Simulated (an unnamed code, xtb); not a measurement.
Bond length: GFN2-xTB against B3LYP (VWN5) for 6 species with N–H bonds (Å; each level at its own relaxed geometries; xtb for GFN2-xTB; the unnamed code for the rest; where no basis is named, def2-TZVP; DFT functionals carry a dispersion term only where D3 is named).

| species | quantity | GFN2-xTB |
|---|---|---|
| Al(Me)3(NH3), singlet | mean N–H bond | 1.014 |
| [Ga(Me)2(NH3)]+, singlet | mean N–H bond | 1.022 |
| C2H8GaN (SMILES C[NH][GaH][CH3]), singlet | mean N–H bond | 1.015 |
| C2H7NSi (SMILES [H]/N=C\[SiH2]C), singlet | mean N–H bond | 1.021 |
| CH9NSi2 (SMILES [SiH3]CN[SiH3]), singlet | mean N–H bond | 1.008 |
| [H6NSi2]+, singlet | mean N–H bond | 1.016 |

Q: In which direction, and by how much, should these GFN2-xTB values differ from B3LYP (VWN5)?

A: Over these rows GFN2-xTB lies above B3LYP (VWN5) in 2 and below it in 4. Mean signed difference -0.000 Å (median -0.001), mean absolute 0.003 Å. Range: -0.004 (C2H7NSi (SMILES [H]/N=C\[SiH2]C), singlet) to +0.005 (C2H8GaN (SMILES C[NH][GaH][CH3]), singlet); nearest: CH9NSi2 (SMILES [SiH3]CN[SiH3]), singlet.

```
species                                         quantity  GFN2-xTB    PBE  B3LYP (VWN5)  GFN2-xTB − B3LYP (VWN5)
-----------------------------------------  -------------  --------  -----  ------------  -----------------------
C2H7NSi (SMILES [H]/N=C\[SiH2]C), singlet  mean N–H bond     1.021  1.035         1.025                   -0.004
[H6NSi2]+, singlet                         mean N–H bond     1.016  1.027         1.019                   -0.003
Al(Me)3(NH3), singlet                      mean N–H bond     1.014  1.024         1.016                   -0.002
CH9NSi2 (SMILES [SiH3]CN[SiH3]), singlet   mean N–H bond     1.008  1.017         1.009                   -0.001
[Ga(Me)2(NH3)]+, singlet                   mean N–H bond     1.022  1.027         1.020                   +0.002
C2H8GaN (SMILES C[NH][GaH][CH3]), singlet  mean N–H bond     1.015  1.017         1.010                   +0.005
```

B3LYP (VWN5) is itself an approximate functional, so these are differences between two approximations. How the rows were picked: each rests on the lowest structure that B3LYP (VWN5) found for a species, here main-group singlets alone whose bonds of this kind lie within 0.06 Å of each other, and only if it has the bonds drawn (isomer and cluster sets apart). 9 such values of this class stand on points that pass the checks (modes over 15 cm⁻¹, clear bonding, no singlet with degenerate open orbitals and, where defined, T1 under 0.022 for singlets or 0.03 for open shells and <S²> within 0.1 of the pure value); species with a large T1 in CCSD(T) are not taken. For 6 of them GFN2-xTB reaches like points (same bonds, angles within 12°, torsions within 30°, angle sums at three-coordinate atoms within 8°) that pass too; the other 3 are left out, so the spread may be understated. All of them are shown. Differences are taken before rounding.
